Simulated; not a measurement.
Unnamed-code run on BaF2 (I4mm, 3 atoms in the cell): self-consistent single point.

Method: PBE, norm-conserving files (source: dft) (plane waves; the unnamed code).

The change in words: lattice scaled by 0.98; basis.ecutwfc: 420 eV → 925 eV; hamiltonian.pseudopotentials: {kind: paw} (the program's default PAW files) → {kind: nc, source: dft}. Reference geometry:
```
BaF2
1.0
    0.00000     3.09070     3.09070
    3.09070     0.00000     3.09070
    3.09070     3.09070     0.00000
Ba F
1 2
Cartesian
  0.00000   0.00000   0.05000
  1.54535   1.54535   1.54535
  4.63605   4.63605   4.63605
```

Reference input (self-consistent single point, DFT, PBE, plane waves, PAW files): basis.ecutwfc = 420 eV; kpoints.mp_grid.grid = 7 7 7; hamiltonian.xc = pbe; hamiltonian.pseudopotentials = {kind: paw} (the program's default PAW files); scf.occupations.method = fermi_dirac; scf.occupations.width = 0.01 eV. This run's input differs from it in these lines:

Input for the unnamed code:
```diff
@@ -3,5 +3,5 @@
   lattice:
-    - [0.000000, 3.090700, 3.090700]
-    - [3.090700, 0.000000, 3.090700]
-    - [3.090700, 3.090700, 0.000000]
+    - [0.000000, 3.028886, 3.028886]
+    - [3.028886, 0.000000, 3.028886]
+    - [3.028886, 3.028886, 0.000000]
   atoms:
@@ -11,3 +11,3 @@
 basis:
-  ecutwfc: 420.0
+  ecutwfc: 925.0
 kpoints:
@@ -18,4 +18,4 @@
   pseudopotentials:
-    paw: { folder: ./paw }
-    kind: paw
+    kind: nc
+    source: dft
 scf:
```

Log, with long lists cut:

```
SCF iter   1: F=—  HF=-2136.939431 eV  |F-HF|=—  |Δ(HF+E_count)|=         —  Δρ=1.48e-1  dr2=1.03e1  ethr=3.10e-3  ⟨swp⟩=15.8  Hψ=7591  notcnv=0
all-band conjugate gradients solve this SCF's bands
preconditioner: auto → none
SCF iter   2: F=—  HF=-2135.079348 eV  |F-HF|=—  |Δ(HF+E_count)|=    1.86e0  Δρ=1.06e-1  dr2=3.88e0  ethr=3.10e-3  ⟨swp⟩=6.5  Hψ=2566  notcnv=0  defer=1
   [... lines left out ...]
SCF iter   6: F=—  HF=-2134.013202 eV  |F-HF|=—  |Δ(HF+E_count)|=   3.39e-5  Δρ=7.83e-5  dr2=3.27e-6  ethr=1.82e-6  ⟨swp⟩=3.6  Hψ=1434  notcnv=0  defer=1
SCF iter   7: F=—  HF=-2134.013273 eV  |F-HF|=—  |Δ(HF+E_count)|=   7.19e-5  Δρ=5.20e-5  dr2=1.28e-6  ethr=1.36e-8  ⟨swp⟩=2.9  Hψ=1368  notcnv=0
SCF iter   8: F=—  HF=-2134.013273 eV  |F-HF|=—  |Δ(HF+E_count)|=   2.36e-7  Δρ=2.16e-5  dr2=1.99e-7  ethr=5.34e-9  ⟨swp⟩=2.6  Hψ=1024  notcnv=0
SCF iter   9: F=-2134.013273 eV  HF=-2134.013273 eV  |F-HF|=5.64e-11  |Δ(HF+E_count)|=   5.19e-8  Δρ=8.11e-7  dr2=2.88e-10  ethr=4.17e-10  ⟨swp⟩=11.2  Hψ=4829  notcnv=0
SCF 1 converged in 9 iterations: F = -2134.013273 eV  dr2 = 2.88e-10
Free energy (F): -2134.013273 eV
Internal energy: -2134.013273 eV  (E = F + TS)
E sigma→0 (E₀):  -2134.013273 eV
Fermi energy:    7.429417 eV
--- Forces (eV/Å), atoms counted from 1 ---
  atom   1  Ba    -0.00000000     0.00000000    -0.23363383
  atom   2  F      0.00000000    -0.00000000     0.11681251
  atom   3  F     -0.00000000     0.00000000     0.11681251
--- Stress (GPa, compression-positive) ---
        6.218586       0.000000       0.000000
        0.000000       6.218586       0.000000
        0.000000      -0.000000       6.166730
  P = ⅓ Tr σ = 6.2013 GPa (62.013 kbar)
  The stress holds the Pulay correction. Without it, at fixed plane waves, as pw.x and ABINIT print it: P = -11.1983 GPa
```

The run converged in 9 iterations. Against the reference run the pressure goes from 1.87 to 6.20 GPa, the largest force goes from 0.175 to 0.234 eV/Å and the gap on the mesh goes from 6.890 to 7.128 eV.

The starting cell has typed, rounded lattice constants, without a prior relaxation at this level. Its lattice was rescaled by up to half a per cent. One atom was moved a little off its site on purpose. For this run, on top of that: lattice scaled by 0.98. The unnamed code's pressure includes its estimate of the finite-basis (Pulay) stress. Without the estimate this run gives -11.20 GPa. The cutoff lies below the one recommended for these files.
